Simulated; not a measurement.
**What each level gives and costs: Cs₂CaBr₄ (P1, 7 atoms in the cell)**

Cell: a = 9.9107 Å, b = 9.9107 Å, c = 9.9107 Å, α = 146.70°, β = 146.70°, γ = 47.80°.

Program: an electronic-structure code, default PAW files made with PBE; each row names its functional.

Base settings: basis.ecutwfc = 420 eV; kpoints.mp_grid.grid = 2 2 3; hamiltonian.xc = pbe0; hamiltonian.pseudopotentials = {kind: paw} (the program's default PAW files); scf.occupations.method = fermi_dirac; scf.occupations.width = 0.05 eV.

Differences are taken from PBE0, a reference of convenience: it is no measurement, and no ranking of the functionals follows.

Core times come from one kind of shared machine and are given to one figure; runs under 30 s give none.

The starting cell comes from a database of computed structures (which also holds hypothetical and non-ambient phases and stackings), without a prior relaxation at this level. Its atoms were displaced at random from the sites of space group no. 139. The program's pressure includes its estimate of the finite-basis (Pulay) stress.

```csv
level,gap on the mesh less reference (eV),pressure less reference (GPa),largest difference in the force on any atom (eV/Å),core time / reference (rough)
PBEsol,-1.976,-0.89,0.073,–
HSE06,-0.720,0.03,0.005,1.0
PBE0,0.000,0.00,0.000,1
```

PBEsol ran in under 30 s, against roughly 400 s for PBE0.

Keys are those of the program.
